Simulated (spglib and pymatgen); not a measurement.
# La₃(GaNi)₂: a form to analyse

```cif
data_Ga8La12Ni8
_chemical_formula_sum 'La12 Ga8 Ni8'
_space_group_name_H-M_alt 'Pbcm'
_space_group_IT_number 57
_space_group_name_Hall '-P 2c 2b'
_cell_length_a 5.75849
_cell_length_b 8.32143
_cell_length_c 13.17826
_cell_angle_alpha 90.000
_cell_angle_beta 90.000
_cell_angle_gamma 90.000
loop_
_atom_site_label
_atom_site_type_symbol
_atom_site_symmetry_multiplicity
_atom_site_Wyckoff_symbol
_atom_site_fract_x
_atom_site_fract_y
_atom_site_fract_z
_atom_site_occupancy
La1 La 4 d 0.66223 0.25068 0.25000 1
La2 La 8 e 0.15758 0.10240 0.09555 1
Ga1 Ga 4 d 0.17216 0.39736 0.25000 1
Ga2 Ga 4 c 0.64608 0.25000 0.00000 1
Ni1 Ni 8 e 0.38971 0.46634 0.08778 1
```

**Question.** Compute the powder pattern for Cu Kα radiation (λ = 1.54184 Å).

**Answer.** Simulated powder pattern, Cu Kα, λ = 1.54184 Å (kinematic, ideal powder, no thermal factors, no anomalous dispersion; the 30 strongest lines at most, above 1 %, up to 2θ = 90°):

```json
[
 {"2θ (°)": "23.13", "d (Å)": "3.845", "I/Imax (%)": "14", "hkl": "(112)"},
 {"2θ (°)": "25.32", "d (Å)": "3.518", "I/Imax (%)": "15", "hkl": "(022)"},
 {"2θ (°)": "27.70", "d (Å)": "3.220", "I/Imax (%)": "34", "hkl": "(113)"},
 {"2θ (°)": "29.57", "d (Å)": "3.021", "I/Imax (%)": "50", "hkl": "(023)"},
 {"2θ (°)": "31.06", "d (Å)": "2.879", "I/Imax (%)": "13", "hkl": "(200)"},
 {"2θ (°)": "31.28", "d (Å)": "2.860", "I/Imax (%)": "9.9", "hkl": "(104)"},
 {"2θ (°)": "32.92", "d (Å)": "2.721", "I/Imax (%)": "63", "hkl": "(210)"},
 {"2θ (°)": "33.13", "d (Å)": "2.704", "I/Imax (%)": "61", "hkl": "(114)"},
 {"2θ (°)": "33.50", "d (Å)": "2.675", "I/Imax (%)": "45", "hkl": "(123)"},
 {"2θ (°)": "33.63", "d (Å)": "2.665", "I/Imax (%)": "16", "hkl": "(211)"},
 {"2θ (°)": "34.73", "d (Å)": "2.583", "I/Imax (%)": "44", "hkl": "(024)"},
 {"2θ (°)": "35.94", "d (Å)": "2.499", "I/Imax (%)": "100", "hkl": "(130)"},
 {"2θ (°)": "38.19", "d (Å)": "2.357", "I/Imax (%)": "15", "hkl": "(124)"},
 {"2θ (°)": "38.94", "d (Å)": "2.313", "I/Imax (%)": "88", "hkl": "(213)"},
 {"2θ (°)": "41.10", "d (Å)": "2.196", "I/Imax (%)": "36", "hkl": "(006)"},
 {"2θ (°)": "41.58", "d (Å)": "2.172", "I/Imax (%)": "15", "hkl": "(133)"},
 {"2θ (°)": "43.42", "d (Å)": "2.084", "I/Imax (%)": "11", "hkl": "(223)"},
 {"2θ (°)": "46.41", "d (Å)": "1.957", "I/Imax (%)": "22", "hkl": "(140)"},
 {"2θ (°)": "51.99", "d (Å)": "1.759", "I/Imax (%)": "9.6", "hkl": "(044)"},
 {"2θ (°)": "53.63", "d (Å)": "1.709", "I/Imax (%)": "9.4", "hkl": "(216)"},
 {"2θ (°)": "53.66", "d (Å)": "1.708", "I/Imax (%)": "17", "hkl": "(234)"},
 {"2θ (°)": "55.40", "d (Å)": "1.659", "I/Imax (%)": "9.6", "hkl": "(304)"},
 {"2θ (°)": "55.72", "d (Å)": "1.650", "I/Imax (%)": "28", "hkl": "(136)"},
 {"2θ (°)": "56.83", "d (Å)": "1.620", "I/Imax (%)": "25", "hkl": "(323)"},
 {"2θ (°)": "61.74", "d (Å)": "1.502", "I/Imax (%)": "18", "hkl": "(153)"},
 {"2θ (°)": "66.25", "d (Å)": "1.411", "I/Imax (%)": "19", "hkl": "(340)"},
 {"2θ (°)": "70.05", "d (Å)": "1.343", "I/Imax (%)": "9.4", "hkl": "(343)+(129)"},
 {"2θ (°)": "73.44", "d (Å)": "1.289", "I/Imax (%)": "9.9", "hkl": "(219)"},
 {"2θ (°)": "81.00", "d (Å)": "1.187", "I/Imax (%)": "11", "hkl": "(346)"},
 {"2θ (°)": "89.11", "d (Å)": "1.099", "I/Imax (%)": "12", "hkl": "(270)"}
]
```

Structure: Materials Project mp-21529, relaxed with DFT. By spglib and pymatgen, symprec 0.01 Å.
